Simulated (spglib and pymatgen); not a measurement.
Simulated powder pattern, Fe Kα, λ = 1.93735 Å (kinematic, ideal powder, no thermal factors, no anomalous dispersion; the 14 strongest lines at most, above 1 %, up to 2θ = 90°):

```csv
2θ (°),I/Imax (%)
33.60,24
36.54,21
37.43,24
38.81,30
41.40,100
44.40,49
44.50,59
45.16,46
45.77,24
49.89,23
51.39,17
52.80,21
77.44,17
79.65,31
```

**Question.** Pick the candidate that matches the pattern.
A. Lu6GaNi2, Immm (No. 71), a = 9.0478 Å, b = 9.2654 Å, c = 9.5970 Å, α = β = γ = 90.00°
B. Ho6GaNi2, Immm (No. 71), a = 9.1872 Å, b = 9.5189 Å, c = 9.8006 Å, α = β = γ = 90.00°
C. Ho2Ni12P7, P-6 (No. 174), a = b = 8.9597 Å, c = 3.6612 Å, α = β = 90.00°, γ = 120.00°
D. TmGa2Ni3, P6/mmm (No. 191), a = b = 8.8833 Å, c = 3.8858 Å, α = β = 90.00°, γ = 120.00°

**Answer.** B, Ho6GaNi2, Immm (No. 71), a = 9.1872 Å, b = 9.5189 Å, c = 9.8006 Å, α = β = γ = 90.00°

Other candidates: TmGa2Ni3, DFT-relaxed, Materials Project mp-1106118; Ho2Ni12P7, DFT-relaxed, Materials Project mp-28412; Lu6GaNi2, DFT-relaxed, Materials Project mp-1105906.

Coordinates from mp-1189374 of the Materials Project (computed, not measured). (spglib and pymatgen; tolerance 0.01 Å.)
